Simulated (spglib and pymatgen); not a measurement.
A powder of TmIn2Pd is tetragonal.

Simulated powder pattern, Cu Kα, λ = 1.54184 Å (kinematic, ideal powder, no thermal factors, no anomalous dispersion; the 18 strongest lines at most, above 1 %, up to 2θ = 90°):

| 2θ (°) | I/Imax (%) |
|---|---|
| 32.76 | 65 |
| 34.09 | 87 |
| 34.26 | 100 |
| 35.37 | 27 |
| 35.52 | 40 |
| 37.23 | 26 |
| 37.96 | 58 |
| 39.58 | 47 |
| 40.27 | 30 |
| 40.68 | 32 |
| 42.35 | 11 |
| 43.56 | 10 |
| 47.65 | 12 |
| 61.10 | 12 |
| 62.78 | 16 |
| 63.08 | 17 |
| 66.31 | 24 |
| 72.18 | 11 |

Task: Assign Miller indices and find the cell.

Result: Centring I, a = 13.662 Å, b = 13.662 Å, c = 9.116 Å, α = 90.00°, β = 90.00°, γ = 90.00°. Lines: 32.76° (402), 34.09° (332), 34.26° (431)+(501), 35.37° (422), 35.52° (303), 37.23° (440), 37.96° (323), 39.58° (600), 40.27° (413), 40.68° (114), 42.35° (442), 43.56° (541), 47.65° (701), 61.10° (435)+(505), 62.78° (743)+(813), 63.08° (714)+(554), 66.31° (734), 72.18° (10 0 2)+(862). The structure behind the pattern has space group I4mm (No. 107); the lines alone need not fix it.

Coordinates from mp-1207945 of the Materials Project (computed, not measured). By spglib and pymatgen, symprec 0.01 Å.
